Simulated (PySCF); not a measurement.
Gas-phase reaction: GaH2Cl ⇌ GaH + HCl

Computed with PySCF and rigid-rotor harmonic-oscillator thermochemistry at 1 bar. † marks an energy on the PBE0/def2-TZVP geometry and frequencies; other levels use their own. MP2 and CCSD(T) freeze the core. 6-31G* has spherical d functions here. All species are closed-shell singlets. B3LYP is the form with VWN-RPA correlation. Ga: all electrons, no relativistic terms. GaH2Cl, GaH: computed as isolated molecules; such fragments, hydroxides, amides, oligomers or adducts are transient or little studied in the gas. MP2 isn't extrapolated to the basis-set limit. CCSD(T) isn't extrapolated to the basis-set limit.

```tsv
level	ΔH°(298 K), kJ
B3LYP/6-31G*	177
B3LYP/def2-TZVP†	174
CCSD(T)/def2-SVP†	___
HF/def2-TZVP†	___
MP2/def2-TZVPP†	___
PBE0/def2-SVP†	206
LDA/def2-TZVP†	220
ωB97M-V/def2-TZVP†	192
ωB97X-V/def2-TZVP†	___
```

Problem. Some entries are withheld; supply them.

Solution. 
- CCSD(T)/def2-SVP†, ΔH°(298 K), kJ: 193
- HF/def2-TZVP†, ΔH°(298 K), kJ: 189
- MP2/def2-TZVPP†, ΔH°(298 K), kJ: 215
- ωB97X-V/def2-TZVP†, ΔH°(298 K), kJ: 207
